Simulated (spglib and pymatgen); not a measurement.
## Na₃VP₂O₉ in P2₁/m

Space group P2₁/m (No. 11); a = 6.3186 Å, b = 6.4700 Å, c = 9.7667 Å, α = γ = 90.00°, β = 108.63°

```tsv
atom	site	symmetry	x	y	z
Na	4f	1	0.7766	0.0076	0.1751
Na	2e	m	0.2685	0.7500	0.1802
V	2e	m	0.2121	0.2500	0.4218
P	2e	m	0.2435	0.7500	0.4998
P	2e	m	0.2603	0.2500	0.0970
O	2e	m	0.1209	0.7500	0.6146
O	4f	1	0.1853	0.5584	0.3993
O	2e	m	0.2778	0.2500	0.6001
O	2e	m	0.5038	0.2500	0.4134
O	2e	m	0.1095	0.2500	0.2051
O	2e	m	0.0969	0.2500	0.9403
O	4f	1	0.4009	0.0513	0.1247
```

Problem. Do the factor-group analysis of the Γ-point phonons.

Solution. Point group 2/m, 30 atoms in the primitive cell, 90 modes. Γ = 27Ag + 18Bg + 18Au + 27Bu. Acoustic: Au + 2Bu. IR active: 17Au + 25Bu. Raman active: 27Ag + 18Bg. Silent: none. (Labels as in phonopy's character tables, standard setting.)

Structure: Materials Project mp-863292, relaxed with DFT. Worked out with spglib and pymatgen to 0.01 Å.
